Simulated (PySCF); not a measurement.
Gas-phase reaction: 2 B + 3 H₂ = 2 BH₃

Energies from PySCF, thermal terms from the rigid-rotor harmonic-oscillator model, ideal gas at 1 bar. Table values come from the NASA 1993 polynomials. † marks an energy on the PBE0/def2-TZVP geometry and frequencies. MP2 and CCSD(T) freeze the core. Open shells (unrestricted): B (multiplicity 2, electronic degeneracy 6); the rest are closed-shell singlets. Spin-orbit splitting is ignored; it lowers the true energy and changes the entropy of B. For this reaction the table lies outside the span of B3LYP, CCSD(T), M06-2X, MP2, PBE0, r2SCAN, ωB97M-V, ωB97X-V in their largest bases here; which side is off was not settled. MP2 isn't extrapolated to the basis-set limit; its ΔH°(298 K) is -976.2 kJ in def2-SVP and -964.2 kJ in def2-TZVPP. CCSD(T) isn't extrapolated to the basis-set limit; its ΔH°(298 K) is -926.1 kJ in def2-SVP and -915.4 kJ in def2-TZVPP. The harmonic model lacks anharmonicity and excited electronic states, which grow with temperature; levels with a mode under 35 cm⁻¹ are left out. The table's entry may be an old estimate for BH₃ (not checked at source).

ΔH° and ΔS° at 298 K: table -907 kJ, -323 J/K; BLYP/def2-TZVP† -933 kJ, -322 J/K; CCSD(T)/def2-TZVPP† -915 kJ, -322 J/K; MP2/def2-TZVPP† -964 kJ, -322 J/K.

Question: With the heat capacities included, give log10 K at 500, 1000, 1200, 1400, 1800 K for each.

Answer: 
| T (K) | table | BLYP/def2-TZVP† | CCSD(T)/def2-TZVPP† | MP2/def2-TZVPP† |
|---|---|---|---|---|
| 500 | 77.5 | 80.4 | 78.5 | 83.6 |
| 1000 | 29.3 | 30.8 | 29.9 | 32.4 |
| 1200 | 21.1 | 22.5 | 21.7 | 23.9 |
| 1400 | 15.3 | 16.6 | 15.9 | 17.7 |
| 1800 | 7.6 | 8.7 | 8.2 | 9.6 |
Ten kJ in ΔG° is worth 1.04 decades in K at 500 K and 0.29 at 1800 K. Holding ΔH° and ΔS° at their 298 K values would give 9.4 (table), 10.3 (BLYP/def2-TZVP†), 9.8 (CCSD(T)/def2-TZVPP†) at 1800 K.
